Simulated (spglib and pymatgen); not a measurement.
Space group P6₃ (No. 173); a = b = 9.5408 Å, c = 6.1336 Å, α = β = 90.00°, γ = 120.00°

```json
[
 {"atom": "Dy", "site": "6c", "symmetry": "1", "x": "0.3733", "y": "0.2188", "z": "0.3244"},
 {"atom": "Ga", "site": "2b", "symmetry": "3..", "x": "0.3333", "y": "0.6667", "z": "0.3961"},
 {"atom": "Co", "site": "2a", "symmetry": "3..", "x": "0.0000", "y": "0.0000", "z": "0.4904"},
 {"atom": "S", "site": "6c", "symmetry": "1", "x": "0.5188", "y": "0.0857", "z": "0.0538"},
 {"atom": "S", "site": "2b", "symmetry": "3..", "x": "0.3333", "y": "0.6667", "z": "0.0293"},
 {"atom": "S", "site": "6c", "symmetry": "1", "x": "0.0956", "y": "0.2236", "z": "0.2339"}
]
```

Problem. Expand the sites to the full conventional cell.

Solution. 24 atoms, in fractional coordinates:

| atom | x | y | z |
|---|---|---|---|
| Dy | 0.1545 | 0.3733 | 0.8244 |
| Dy | 0.2188 | 0.8455 | 0.8244 |
| Dy | 0.3733 | 0.2188 | 0.3244 |
| Dy | 0.6267 | 0.7812 | 0.8244 |
| Dy | 0.7812 | 0.1545 | 0.3244 |
| Dy | 0.8455 | 0.6267 | 0.3244 |
| Ga | 0.3333 | 0.6667 | 0.3961 |
| Ga | 0.6667 | 0.3333 | 0.8961 |
| Co | 0.0000 | 0.0000 | 0.4904 |
| Co | 0.0000 | 0.0000 | 0.9904 |
| S | 0.0857 | 0.5669 | 0.5538 |
| S | 0.4331 | 0.5188 | 0.5538 |
| S | 0.4812 | 0.9143 | 0.5538 |
| S | 0.5188 | 0.0857 | 0.0538 |
| S | 0.5669 | 0.4812 | 0.0538 |
| S | 0.9143 | 0.4331 | 0.0538 |
| S | 0.3333 | 0.6667 | 0.0293 |
| S | 0.6667 | 0.3333 | 0.5293 |
| S | 0.0956 | 0.2236 | 0.2339 |
| S | 0.1280 | 0.9044 | 0.2339 |
| S | 0.2236 | 0.1280 | 0.7339 |
| S | 0.7764 | 0.8720 | 0.2339 |
| S | 0.8720 | 0.0956 | 0.7339 |
| S | 0.9044 | 0.7764 | 0.7339 |

The structure is the DFT-relaxed one (GGA, GGA+U or r2SCAN) of Materials Project entry mp-1192256. By spglib and pymatgen, symprec 0.01 Å.
